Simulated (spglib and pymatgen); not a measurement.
## AlH$_{3}$ structure problem

```
CELL_PARAMETERS angstrom
      3.23395    -5.51647     0.00000
      3.23395     5.51647     0.00000
      0.00000     0.00000     6.53961
ATOMIC_POSITIONS crystal
  Al 0.50000 0.00000 0.00000
  Al 0.50000 0.00000 0.50000
  Al 0.00000 0.50000 0.00000
  Al 0.00000 0.50000 0.50000
  Al 0.50000 0.50000 0.00000
  Al 0.50000 0.50000 0.50000
  H  0.20688 0.41158 0.05036
  H  0.79312 0.58842 0.94964
  H  0.79312 0.58842 0.55036
  H  0.20688 0.41158 0.44964
  H  0.41158 0.20688 0.94964
  H  0.58842 0.79312 0.05036
  H  0.58842 0.79312 0.44964
  H  0.41158 0.20688 0.55036
  H  0.78563 0.21437 0.05626
  H  0.21437 0.78563 0.94374
  H  0.21437 0.78563 0.55626
  H  0.78563 0.21437 0.44374
  H  0.54386 0.45614 0.25000
  H  0.45614 0.54386 0.75000
  H  0.00666 0.57918 0.25000
  H  0.99334 0.42082 0.75000
  H  0.57918 0.00666 0.75000
  H  0.42082 0.99334 0.25000
```

Task: Write the same structure as an XYZ file.

Result: 
```xyz
24
Lattice="3.2340 -5.5165 0.0000 3.2340 5.5165 0.0000 0.0000 0.0000 6.5396" Properties=species:S:1:pos:R:3 pbc="T T T"
Al     1.6170    -2.7582     0.0000
Al     1.6170    -2.7582     3.2698
Al     1.6170     2.7582     0.0000
Al     1.6170     2.7582     3.2698
Al     3.2340     0.0000     0.0000
Al     3.2340     0.0000     3.2698
H      2.0001     1.1292     0.3293
H      4.4678    -1.1292     6.2103
H      4.4678    -1.1292     3.5991
H      2.0001     1.1292     2.9405
H      2.0001    -1.1292     6.2103
H      4.4678     1.1292     0.3293
H      4.4678     1.1292     2.9405
H      2.0001    -1.1292     3.5991
H      3.2340    -3.1513     0.3679
H      3.2340     3.1513     6.1717
H      3.2340     3.1513     3.6377
H      3.2340    -3.1513     2.9019
H      3.2340    -0.4839     1.6349
H      3.2340     0.4839     4.9047
H      1.8946     3.1583     1.6349
H      4.5733    -3.1583     4.9047
H      1.8946    -3.1583     4.9047
H      4.5733     3.1583     1.6349
```

Coordinates from mp-1183246 of the Materials Project (computed, not measured). (spglib and pymatgen; tolerance 0.01 Å.)
